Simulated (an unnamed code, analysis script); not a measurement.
## Ba2CoWO6: anisotropy, cost against accuracy

Wanted: the easy axis, the anisotropy energy and the orbital moments of Ba2CoWO6, with the cost of each level.

Main program and level: unnamed code; PBE with U = 3.5 eV on Co d, PAW set soft_2.

The experiments to compare with:

“Growth of Ba2CoWO6 Single Crystals and their Magnetic, Thermodynamic and Electronic Properties” (2024, arxiv:2408.08680) quotes from earlier work for Ba2CoWO6, cubic double perovskite, rock-salt ordered (powder from earlier report, 2 K): moment (ordered moment per Co) 2 μB [literature value cited from earlier neutron work; total moment including orbital part].

**1. The structure**

The structure is cubic, space group Fm-3m (No. 225). Conventional cell: a = 8.108 Å, b = 8.108 Å, c = 8.108 Å, α = 90.00°, β = 90.00°, γ = 90.00°. Ba has 12 O at 2.87 Å nearest. Nearest to Co lie 6 O at 2.13 Å. Nearest to W lie 6 O at 1.93 Å. O has 1 W at 1.93 Å and 1 Co at 2.13 Å and 4 Ba at 2.87 Å nearest. Farther neighbours and most contacts between anions are not listed.

**2. Starting state**

The work starts on two spin channels, which tell the size of the moments.

input.yaml reads:

```yaml
crystal:
  lattice:
    - [0.0, 4.053995, 4.053995]
    - [4.053995, 0.0, 4.053995]
    - [4.053995, 4.053995, 0.0]
  atoms:
    - { symbol: Ba, position: [0.25, 0.25, 0.25] }
    - { symbol: Ba, position: [0.75, 0.75, 0.75] }
    - { symbol: Co, position: [0.0, 0.0, 0.0], spin: 3.0 }
    - { symbol: W, position: [0.5, 0.5, 0.5] }
    - { symbol: O, position: [0.7375, 0.2625, 0.2625] }
    - { symbol: O, position: [0.2625, 0.7375, 0.2625] }
    - { symbol: O, position: [0.2625, 0.7375, 0.7375] }
    - { symbol: O, position: [0.7375, 0.2625, 0.7375] }
    - { symbol: O, position: [0.2625, 0.2625, 0.7375] }
    - { symbol: O, position: [0.7375, 0.7375, 0.2625] }
magnetization:
  spin_polarized: true
kpoints:
  mp_grid: { grid: [4, 4, 4] }
hamiltonian:
  xc: pbe
  hubbard: { sites: [{ species: Co, l: d, u_eff: 3.5 }] }
scf:
  occupations: { method: fermi_dirac, width: 0.05 }
  max_iter: 120
  convergence: { dr2_threshold: 1.0e-08 }
output:
  write_density: true
  write_potential: true
  elf: true
  volumetric_format: npy
```

Launch:

```console
$ dft run input.yaml --threads 1 --pin off --max-ram 2560MiB --backend cpu --events-out ev --progress --plain --runs-dir out
```

Numbers of over 12 decimals in the logs are rounded to 6 here.

The program printed:

```text
Ba: projections on atomic orbitals take those of the free atom [Kr 4d10] 5s2 5p6 6s2, of charge +0.00 (hamiltonian.pseudopotentials.projection_atoms); the dataset's partial waves leave at most 9.7e-6 of an orbital's norm unspanned inside its sphere
Co: projections on atomic orbitals take those of the free atom [Ne] 3s2 3p6 3d7 4s2, of charge +0.00 (hamiltonian.pseudopotentials.projection_atoms); the dataset's partial waves leave at most 1.4e-6 of an orbital's norm unspanned inside its sphere
W: projections on atomic orbitals take those of the free atom [Kr 4d10 4f14] 5s2 5p6 5d4 6s2, of charge +0.00 (hamiltonian.pseudopotentials.projection_atoms); the dataset's partial waves leave at most 6.5e-5 of an orbital's norm unspanned inside its sphere
O: projections on atomic orbitals take those of the free atom [He] 2s2 2p4, of charge +0.00 (hamiltonian.pseudopotentials.projection_atoms); the dataset's partial waves leave at most 1.9e-8 of an orbital's norm unspanned inside its sphere
Engine: dft, aarch64-unknown-linux-gnu
Pseudopotentials: kind: paw
Pseudopotential: Ba, paw, valence charge 10, recommended cutoff 420 eV (normal), Ba.paw
Pseudopotential: Co, paw, valence charge 17, recommended cutoff 420 eV (normal), Co.paw
Pseudopotential: W, paw, valence charge 14, recommended cutoff 420 eV (normal), W.paw
Pseudopotential: O, paw, valence charge 6, recommended cutoff 420 eV (normal), O.paw
Functional definition: PBE
  parameter kappa = 0.804
  parameter beta = 0.066725
  exchange = pbe_x(kappa = kappa, mu = beta*pi^2/3)
  correlation = pbe_c(beta = beta)
Crystal: 10 atoms, lattice volume = 133.254 Å³
Basis set: ecut = 420 eV, 2637 PW (Γ)
Bands: 55, of which v1, the nominal top of the filled ones, is band 44 counted from 1 (43 counted from 0)
Symmetry: 48 space group operations
Space group: Fm-3m (ITA 225), of the structure as read, at distance tolerance 5.1e-5 Å
Magnetic group: BNS 225.116 (UNI 1618), of the structure as read, at distance tolerance 5.1e-5 Å
k-points: 8 of 64
Non-local potential: Ba, projectors of the file, l = 0: 3, l = 1: 2, l = 2: 2, l = 3: 2
Non-local potential: Co, projectors of the file, l = 0: 3, l = 1: 2, l = 2: 3, l = 3: 1
Non-local potential: W, projectors of the file, l = 0: 3, l = 1: 2, l = 2: 2, l = 3: 1
Non-local potential: O, projectors of the file, l = 0: 2, l = 1: 2, l = 2: 1
PAW form: soft (Blöchl's): semilocal exchange-correlation on the pseudo side does not see the compensation charge
PAW one-centre angular grid: Ba, 194 points (default); XC on 64 Gauss nodes
PAW one-centre angular grid: Co, 590 points (default); XC on 64 Gauss nodes
PAW one-centre angular grid: W, 590 points (default); XC on 64 Gauss nodes
PAW one-centre angular grid: O, 110 points (default); XC on 64 Gauss nodes
Initial density: superposition of atomic densities (chi_scale 0.1, normalization cell, long waves kept (reshape's long-wave potential 0.01 eV rms))
Starting moments: Σ|m| = 3 μB on 1 of 10 sites
Initial wavefunctions: pseudopotential atomic-orbital guess
Functional: x = pbe(κ = 0.804, μ = 0.219515), c = pbe(β = 0.066725)
SCF iter   1: F=—  HF=-30833.468482 eV  |F-HF|=—  |Δ(HF+E_count)|=         —  Δρ=2.19e-1 (↑5.71e-2 ↓2.19e-1)  dr2=1.12e2  dr2_m=9.77e0  M=1.085 μB ∫|m|=1.103 μB  β_m=0.30  ethr=3.10e-3  ⟨swp⟩=10.8  Hψ=4689  notcnv=0  defer=2
preconditioner: auto → Kerker (q_TF=auto, 2.541 Å⁻¹)  [metal: Δε(μ)=0.096 eV  Ē_g=12.494 eV  σ=0.050 eV  W_gap=0.40  n_scr=26 (ndim 8)  ℏωp=26.3 eV  f_vac=0.000  D(μ)=7.92/eV (n_scr^D=64)]
spin=Collinear: Kerker preconditioning applied to the charge; magnetization (m = ρ↑ − ρ↓) channel mixes plain (no charge-response kernel on spin).
SCF iter   2: F=—  HF=-30825.149854 eV  |F-HF|=—  |Δ(HF+E_count)|=    8.32e0  Δρ=7.84e-2 (↑4.12e-2 ↓7.84e-2)  dr2=1.77e1  dr2_m=1.06e0  M=3.000 μB ∫|m|=3.084 μB  β_m=1.00  ethr=3.10e-3  ⟨swp⟩=4.0  Hψ=2314  notcnv=0  defer=45
SCF iter   3: F=—  HF=-30822.445797 eV  |F-HF|=—  |Δ(HF+E_count)|=    2.70e0  Δρ=2.87e-2 (↑2.87e-2 ↓2.79e-2)  dr2=8.32e0  dr2_m=7.02e-3  M=3.000 μB ∫|m|=3.083 μB  β_m=0.30  ethr=3.10e-3  ⟨swp⟩=3.1  Hψ=2071  notcnv=0  defer=65
SCF iter   4: F=—  HF=-30821.355276 eV  |F-HF|=—  |Δ(HF+E_count)|=    1.09e0  Δρ=2.40e-2 (↑1.87e-2 ↓2.40e-2)  dr2=1.96e0  dr2_m=1.72e-2  M=2.999 μB ∫|m|=3.077 μB  β_m=0.30  ethr=3.10e-3  ⟨swp⟩=4.3  Hψ=2330  notcnv=0  defer=75
SCF iter   5: F=—  HF=-30821.436773 eV  |F-HF|=—  |Δ(HF+E_count)|=   8.15e-2  Δρ=3.22e-2 (↑1.60e-2 ↓3.22e-2)  dr2=2.24e0  dr2_m=1.06e-1  M=3.000 μB ∫|m|=3.239 μB  β_m=1.00  ethr=2.26e-3  ⟨swp⟩=3.5  Hψ=2087  notcnv=0  defer=70
SCF iter   6: F=—  HF=-30821.115164 eV  |F-HF|=—  |Δ(HF+E_count)|=   3.22e-1  Δρ=9.25e-3 (↑9.25e-3 ↓7.09e-3)  dr2=3.89e-1  dr2_m=2.04e-3  M=3.000 μB ∫|m|=3.202 μB  β_m=0.30  ethr=2.26e-3  ⟨swp⟩=3.1  Hψ=1718  notcnv=0  defer=74
SCF iter   7: F=—  HF=-30821.136473 eV  |F-HF|=—  |Δ(HF+E_count)|=   2.13e-2  Δρ=1.27e-2 (↑3.32e-3 ↓1.27e-2)  dr2=2.23e-1  dr2_m=4.49e-2  M=3.000 μB ∫|m|=3.122 μB  β_m=0.30  ethr=4.47e-4  ⟨swp⟩=3.1  Hψ=1556  notcnv=0  defer=75
[...]
greatest PAW one-centre occupation: 1.003 electrons in one spin orbital (limit 2), on the Co atom at site 2 (counted from 0), in its partial waves of l = 1
Symmetry: 12 space group operations
k-points: 13 of 64
Initial density: read from a saved state, or passed on in memory by an earlier SCF of this step, an earlier step, the calling program or the single point that the run made first
Starting moments: Σ|m| = 3 μB on 1 of 10 sites; this step starts from the density that it was given
[...]
preconditioner: auto → Resta (q_TF=auto, 2.541 Å⁻¹)  ε∞=5.1  [insulator: Δε(μ)=1.698 eV  Ē_g=13.305 eV  σ=0.050 eV  W_gap=1.00  n_scr=26 (ndim 8)  ℏωp=27.1 eV  f_vac=0.000  D(μ)=0.00/eV (n_scr^D=0)  ε∞_Penn≈5.1]
spin=Collinear: Resta preconditioning applied to the charge; magnetization (m = ρ↑ − ρ↓) channel mixes plain (no charge-response kernel on spin).
[...]
SCF iter   7: F=-30822.086769 eV  HF=-30822.086769 eV  |F-HF|=4.00e-11  |Δ(HF+E_count)|=  2.00e-10  Δρ=1.18e-7 (↑1.18e-7 ↓1.03e-7)  dr2=5.26e-11  dr2_m=3.28e-12  M=3.000 μB ∫|m|=3.052 μB  ethr=3.86e-12  ⟨swp⟩=2.0  Hψ=3761  notcnv=0
SCF iter   8: F=-30822.086769 eV  HF=-30822.086769 eV  |F-HF|=2.91e-11  |Δ(HF+E_count)|=  3.64e-12  Δρ=1.18e-7 (↑1.18e-7 ↓1.05e-7)  dr2=5.33e-11  dr2_m=3.31e-12  M=3.000 μB ∫|m|=3.052 μB  ethr=1.00e-12  ⟨swp⟩=2.0  Hψ=4223  notcnv=0
SCF 2 converged in 8 iterations: F = -30822.086769 eV  dr2 = 5.33e-11
iter 1 solved again at ethr=7.75e-8 eV; its pass at ethr=3.10e-3 eV (dr2=6.74e-5 eV) is discarded
SCF iter   1: F=—  HF=-30822.086775 eV  |F-HF|=—  |Δ(HF+E_count)|=         —  Δρ=3.84e-7 (↑3.84e-7 ↓3.21e-7)  dr2=4.58e-10  dr2_m=2.05e-11  M=3.000 μB ∫|m|=3.052 μB  β_m=0.30  ethr=7.75e-8  ⟨swp⟩=3.8  Hψ=11267  notcnv=0
eigensolver tolerance schedule: the retry pair's looser diagonalisation over-reported the residual by 147006.07 of it (diagonalisation noise at an unbounded share of the residual, at the tolerance the schedule requests for it); recorded, not acted on — ethr = c·dr2/N_el stays at c = 1.0e-1
preconditioner: auto → Resta (q_TF=auto, 2.541 Å⁻¹)  ε∞=5.1  [insulator: Δε(μ)=1.934 eV  Ē_g=13.306 eV  σ=0.050 eV  W_gap=1.00  n_scr=26 (ndim 8)  ℏωp=27.1 eV  f_vac=0.000  D(μ)=0.00/eV (n_scr^D=0)  ε∞_Penn≈5.1]
spin=Collinear: Resta preconditioning applied to the charge; magnetization (m = ρ↑ − ρ↓) channel mixes plain (no charge-response kernel on spin).
SCF iter   2: F=—  HF=-30822.086769 eV  |F-HF|=—  |Δ(HF+E_count)|=   5.56e-6  Δρ=3.13e-7 (↑3.13e-7 ↓2.98e-7)  dr2=3.72e-10  dr2_m=4.22e-12  M=3.000 μB ∫|m|=3.052 μB  β_m=0.23  ethr=1.00e-12  ⟨swp⟩=10.1  Hψ=7471  notcnv=0
SCF iter   3: F=-30822.086769 eV  HF=-30822.086769 eV  |F-HF|=1.46e-10  |Δ(HF+E_count)|=  4.37e-11  Δρ=2.03e-7 (↑2.03e-7 ↓1.86e-7)  dr2=1.50e-10  dr2_m=2.91e-12  M=3.000 μB ∫|m|=3.052 μB  ethr=1.00e-12  ⟨swp⟩=1.1  Hψ=2967  notcnv=0
SCF 3 converged in 3 iterations: F = -30822.086769 eV  dr2 = 1.50e-10
Symmetry: 4 space group operations
k-points: 24 of 64
Initial wavefunctions: those read from a saved state, or passed on in memory by an earlier step or the calling program
iter 1 solved again at ethr=1.00e-12 eV; its pass at ethr=1.15e-6 eV (dr2=1.54e-10 eV) is discarded
SCF iter   1: F=—  HF=-30822.086769 eV  |F-HF|=—  |Δ(HF+E_count)|=         —  Δρ=2.05e-7 (↑2.05e-7 ↓1.87e-7)  dr2=1.51e-10  dr2_m=2.92e-12  M=3.000 μB ∫|m|=3.052 μB  ethr=1.00e-12  ⟨swp⟩=1.6  Hψ=12283  notcnv=0
spin=Collinear: Resta preconditioning applied to the charge; magnetization (m = ρ↑ − ρ↓) channel mixes plain (no charge-response kernel on spin).
SCF iter   2: F=—  HF=-30822.086769 eV  |F-HF|=—  |Δ(HF+E_count)|=   1.77e-7  Δρ=2.06e-5 (↑1.23e-5 ↓2.06e-5)  dr2=1.39e-6  dr2_m=3.49e-8  M=3.000 μB ∫|m|=3.052 μB  ethr=1.15e-6  ⟨swp⟩=1.0  Hψ=7248  notcnv=0
SCF iter   3: F=-30822.086769 eV  HF=-30822.086769 eV  |F-HF|=1.54e-9  |Δ(HF+E_count)|=   1.77e-7  Δρ=7.38e-7 (↑7.38e-7 ↓6.56e-7)  dr2=1.91e-9  dr2_m=2.03e-10  M=3.000 μB ∫|m|=3.052 μB  ethr=1.15e-11  ⟨swp⟩=3.4  Hψ=7797  notcnv=0
an SCF along what the orbitals of the run's state read of its open shells (or to have them read: on a GPU, or by another smearing), with 44 of the crystal's symmetry operations given up (24 k-points in place of 8), reached no lower state that the run goes on to. This is no proof of a minimum
SCF converged after 3 iterations
Magnetization: 3.0000 μB (45.0000 up, 42.0000 down)
Absolute magnetization: 3.0502 μB (∫|ρ↑−ρ↓|, with the PAW one-centre terms)
Spin contamination: 0.0065 ħ² per cell (⟨S²⟩ above its minimum at these occupations)
Per-site moments (μB) at R_I (Å): [(-0.00131413, 1.183214), (-0.00131413, 1.183214), (2.604603, 0.877943), (0.015740, 0.794330), (0.036014, 0.794330), (0.036014, 0.794330), (0.036014, 0.794330), (0.036014, 0.794330), (0.036014, 0.794330), (0.036014, 0.794330)]
Free energy (F): -30822.086769 eV
Harris-Foulkes:  -30822.086769 eV  (|F-HF|=1.46e-10)
Internal energy: -30822.086769 eV  (E = F + TS)
E sigma→0 (E₀):  -30822.086769 eV
Fermi energy:    11.946866 eV
--- Per-component energies (eV) ---
  E_band       = -514.610793
  E_kinetic    = 2284.509321
  E_local      = -7513.115181  (includes V_loc(G=0)·N_el)
  E_nonlocal   = 864.402761
  E_hartree    = 3020.779224
  E_xc         = -1205.625543
  E_vxc        = -1281.021417  (∫ρ·V_xc dr)
  E_hubbard    = 0.560938  (on-site DFT+U / exact-exchange correction)
  E_vhub       = -11.557517  (the Hubbard potential's part of the band-sum identity)
  E_paw        = -21478.961361  (= ΣΔE_a)
  E_vpaw       = -899.401151  (= ΣTr[D̂ρ^β])
  E_aug_tail   = 0.014432  (compensation charges beyond the density's cutoff)
  E_ewald      = -6794.651359
  E_smearing   = -0.000000  (= −TS)
  E_closure    = -0.000000  (closes the sum)
  Σ components = -30822.086769   (vs F -30822.086769, Δ=0.00e0)
--- Band table (eV; the first three rows and the last of 26) ---
  k-point 0 ↑: bands = [... 40 lower, 10.0616, 10.0616, 10.3844, 10.3844, 10.3991, 13.9906, 14.0517, 14.0517, ... 7 higher]
  k-point 1 ↑: bands = [... 40 lower, 10.0649, 10.0804, 10.2308, 10.5139, 10.5267, 14.0235, 14.0604, 14.0891, ... 7 higher]
  k-point 2 ↑: bands = [... 40 lower, 9.8156, 9.8327, 9.9930, 10.9000, 10.9090, 13.9986, 14.0651, 14.0772, ... 7 higher]
  k-point 12 ↓: bands = [... 40 lower, 10.4116, 10.4116, 13.8416, 14.0202, 14.0929, 14.0929, 15.0815, 15.0815, ... 7 higher]
Occupation matrices written to <dir>
```

Wall time 3 min (1 thread of Arm Neoverse V2, shared host); peak memory 1.2 GiB.

Spin moment in the atom's sphere by atom:

```tsv
atom	spin moment in the atom's sphere (μB)
Ba1	0.00
Ba2	0.00
Co3	2.60
W4	0.02
O5	0.04
O6	0.04
O7	0.04
O8	0.04
O9	0.04
O10	0.04
```

Tables count atoms from 1; parts of the log count from 0.

The run ends ferromagnetic, with a net moment of 3 μB a cell. With one Co atom carrying the moment, parallel order of its images is forced by the cell, not found.

Spin density in the ac plane of the conventional cell at fractional y = 0.000, with atoms of Co and W and O within 0.2 Å of it.

Ten even steps from '0' (0.00 × 1e0 e/Å³) to '9' (8.32 × 1e0 e/Å³), each cell a mean:
```
51000000000000000000003
10000000000000000000000
00000000000000000000000
00000000000000000000000
00000000000000000000000
00000000000000000000000
00000000000000000000000
00000000000000000000000
00000000000000000000000
00000000000100000000000
00000000001530000000000
00000000002951000000000
00000000000210000000000
00000000000000000000000
00000000000000000000000
00000000000000000000000
00000000000000000000000
00000000000000000000000
00000000000000000000000
00000000000000000000000
00000000000000000000000
20000000000000000000001
92000000000000000000015
```
Columns run along a (8.1 Å), rows up along c (8.1 Å), edges of the conventional cell, whose origin can differ from the input's. Atoms in or near the plane, at fractional coordinates: Co at (0.00, 0.00), Co at (0.50, 0.50), W at (0.50, 0.00), W at (0.00, 0.50), O at (0.26, 0.00), O at (0.76, 0.50), O at (0.74, 0.00), O at (0.24, 0.50), O at (0.00, 0.26), O at (0.50, 0.76), O at (0.50, 0.24), O at (0.00, 0.74).

Valence density in the ac plane of the conventional cell at fractional y = 0.000, with atoms of Co and W and O within 0.2 Å of it. It is the smooth field of the valence electrons, not physical close to the nuclei.

Ten steps, logarithmic in the rise over the least value, from '_' (0 e/Å³) to '@' (42 e/Å³), each cell a mean:
```
%%**::..--++++==::--++++++==::--++++==::..==%%
==--..__..----::..::--====::..::----::..__::==
....______......__..::::::..____....________..
::..______________..::----::______________..::
==--..____________::==++++--..____________::==
**==::____________::==**++--..__________..--++
++==::____________..--====::____________..--++
--::..______________..::::..______________::--
::::..__......______......________....____..::
==--....::----..__..--====::__..::----::..::==
++++--::==++++--..::**%%##==..::==++++--::==++
++++----++**++--..::##@@%%==..::==**++--::==++
++==::::--====::....++##**--....--====::::--++
--::......::....____..::::..____..::::....::--
--::..______________......________________..::
++--..____________..::----..____________..::==
**==::____________..==++++--..__________..--++
++==..____________::==**++--..__________..--++
--::..____________..--++==::..____________..--
....______________..::--::..________________..
::..____....::......::----......::::..____..::
##==....::====--::::==++++--::::====--....--**
@@##::..--++**++----++++++==::--++**==::..==%%
```
Columns run along a (8.1 Å), rows up along c (8.1 Å), edges of the conventional cell, whose origin can differ from the input's. Atoms in or near the plane, at fractional coordinates: Co at (0.00, 0.00), Co at (0.50, 0.50), W at (0.50, 0.00), W at (0.00, 0.50), O at (0.26, 0.00), O at (0.76, 0.50), O at (0.74, 0.00), O at (0.24, 0.50), O at (0.00, 0.26), O at (0.50, 0.76), O at (0.50, 0.24), O at (0.00, 0.74).

ELF in the ac plane of the conventional cell at fractional y = 0.000, with atoms of Co and W and O within 0.2 Å of it. It is the smooth field of the valence electrons, not physical close to the nuclei.

Values, 12 rows by 16 columns, each cell a mean:
```
0.59 0.20 0.34 0.76 0.71 0.67 0.32 0.57 0.55 0.42 0.50 0.72 0.76 0.54 0.16 0.53
0.32 0.21 0.11 0.32 0.40 0.22 0.25 0.47 0.49 0.35 0.19 0.36 0.38 0.14 0.15 0.30
0.70 0.72 0.25 0.03 0.02 0.13 0.65 0.70 0.59 0.75 0.28 0.03 0.02 0.11 0.60 0.76
0.66 0.71 0.23 0.04 0.04 0.09 0.50 0.74 0.74 0.63 0.18 0.04 0.04 0.12 0.59 0.71
0.45 0.26 0.25 0.53 0.55 0.25 0.10 0.19 0.22 0.15 0.14 0.48 0.58 0.36 0.21 0.40
0.46 0.50 0.54 0.67 0.70 0.60 0.14 0.63 0.78 0.29 0.37 0.77 0.61 0.69 0.37 0.58
0.55 0.42 0.50 0.72 0.76 0.54 0.16 0.53 0.59 0.20 0.34 0.76 0.71 0.67 0.32 0.57
0.49 0.35 0.19 0.36 0.38 0.14 0.15 0.30 0.32 0.21 0.11 0.32 0.40 0.22 0.25 0.47
0.59 0.75 0.28 0.03 0.02 0.11 0.60 0.76 0.70 0.72 0.25 0.03 0.02 0.13 0.65 0.70
0.74 0.63 0.18 0.04 0.04 0.12 0.59 0.71 0.66 0.71 0.23 0.04 0.04 0.09 0.50 0.74
0.22 0.15 0.14 0.48 0.58 0.36 0.21 0.40 0.45 0.26 0.25 0.53 0.55 0.25 0.10 0.19
0.78 0.29 0.37 0.77 0.61 0.69 0.37 0.58 0.46 0.50 0.54 0.67 0.70 0.60 0.14 0.63
```
Columns run along a (8.1 Å), rows up along c (8.1 Å), edges of the conventional cell, whose origin can differ from the input's. Atoms in or near the plane, at fractional coordinates: Co at (0.00, 0.00), Co at (0.50, 0.50), W at (0.50, 0.00), W at (0.00, 0.50), O at (0.26, 0.00), O at (0.76, 0.50), O at (0.74, 0.00), O at (0.24, 0.50), O at (0.00, 0.26), O at (0.50, 0.76), O at (0.50, 0.24), O at (0.00, 0.74).

The folder named start holds the saved collinear state.

(Part 1 of 2 ends here.)

[Logs and program files are shortened in this print: banners, set-up blocks, solver, clock and traceback lines can be left out without a mark of their own.]

[Logs are printed without paths, hosts, clocks, repeated set-up lines and the standing remarks that a program may print on its own settings, such as how far it seeks lower states.]

[Hosts, paths, dates, database ids (printed as entryN), source tags and the programs' standing remarks are cut or masked in the printed files.]
